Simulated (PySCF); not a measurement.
Gas-phase reaction: 3 BH2Cl ⇌ 2 B + BH3 + 3 HCl

Energies from PySCF, thermal terms from the rigid-rotor harmonic-oscillator model, ideal gas at 1 bar. † marks an energy on the PBE0/def2-TZVP geometry and frequencies; other levels use their own. CCSD(T) freezes the core. 6-31G* has spherical d functions here. Open shells (unrestricted): B (multiplicity 2, electronic degeneracy 6); the rest are closed-shell singlets. Spin-orbit splitting is ignored; it lowers the true energy and changes the entropy of B. BH2Cl: computed as isolated molecules; such fragments, hydroxides, amides, oligomers or adducts are transient or little studied in the gas. CCSD(T) isn't extrapolated to the basis-set limit; its ΔH°(298 K) is 1204.7 kJ in def2-SVP and 1170.3 kJ in def2-TZVPP. The harmonic model lacks anharmonicity and excited electronic states, which grow with temperature; levels with a mode under 35 cm⁻¹ are left out.

ΔH° and ΔS° at 298 K: BLYP/def2-TZVP† 1207 kJ, 353 J/K; CCSD(T)/def2-SVP† 1205 kJ, 353 J/K; CCSD(T)/def2-TZVPP† 1170 kJ, 353 J/K; HF/6-31G* 1123 kJ, 353 J/K.

### Question
With the heat capacities included, give log10 K (1 bar) at 500, 1200, 1400, 1600, 2500 K from BLYP/def2-TZVP†, CCSD(T)/def2-SVP†, CCSD(T)/def2-TZVPP†, HF/6-31G*.

### Answer
```csv
T (K),BLYP/def2-TZVP†,CCSD(T)/def2-SVP†,CCSD(T)/def2-TZVPP†,HF/6-31G*
500,-107.5,-107.2,-103.6,-98.6
1200,-33.4,-33.3,-31.8,-29.7
1400,-25.9,-25.8,-24.5,-22.6
1600,-20.2,-20.2,-19.0,-17.4
2500,-6.1,-6.0,-5.3,-4.2
```
